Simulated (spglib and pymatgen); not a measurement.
Simulated powder pattern, Cu Kα1, λ = 1.54056 Å (kinematic, ideal powder, no thermal factors, no anomalous dispersion; the 14 strongest lines at most, above 1 %, up to 2θ = 90°):

| 2θ (°) | I/Imax (%) |
|---|---|
| 25.99 | 20 |
| 29.90 | 28 |
| 32.63 | 51 |
| 33.46 | 57 |
| 33.88 | 51 |
| 34.12 | 26 |
| 34.70 | 56 |
| 37.51 | 76 |
| 39.04 | 100 |
| 39.65 | 41 |
| 42.63 | 24 |
| 48.63 | 22 |
| 55.73 | 25 |
| 57.56 | 26 |

Task: Which structure gives this pattern?
A) Sm2Ge5Rh3, C2/c (No. 15), a = 11.6308 Å, b = 12.1849 Å, c = 5.9884 Å, α = γ = 90.00°, β = 119.44°
B) Sm2Co3Ge5, C2/c (No. 15), a = 11.2207 Å, b = 11.8373 Å, c = 5.8117 Å, α = γ = 90.00°, β = 120.08°
C) Sm3(GeRu)2, Pbcm (No. 57), a = 5.6853 Å, b = 7.9241 Å, c = 13.6269 Å, α = β = γ = 90.00°
D) Sm2Al3Ge4, Cmce (No. 64), a = 5.9650 Å, b = 14.8663 Å, c = 7.9861 Å, α = β = γ = 90.00°

Result: C, Sm3(GeRu)2, Pbcm (No. 57), a = 5.6853 Å, b = 7.9241 Å, c = 13.6269 Å, α = β = γ = 90.00°

Other candidates: Sm2Al3Ge4, DFT-relaxed, Materials Project mp-1190248; Sm2Ge5Rh3, DFT-relaxed, Materials Project mp-1190112; Sm2Co3Ge5, DFT-relaxed, Materials Project mp-1190439.

The structure is the DFT-relaxed one (GGA, GGA+U or r2SCAN) of Materials Project entry mp-1194691. Analysis: spglib and pymatgen, 0.01 Å.
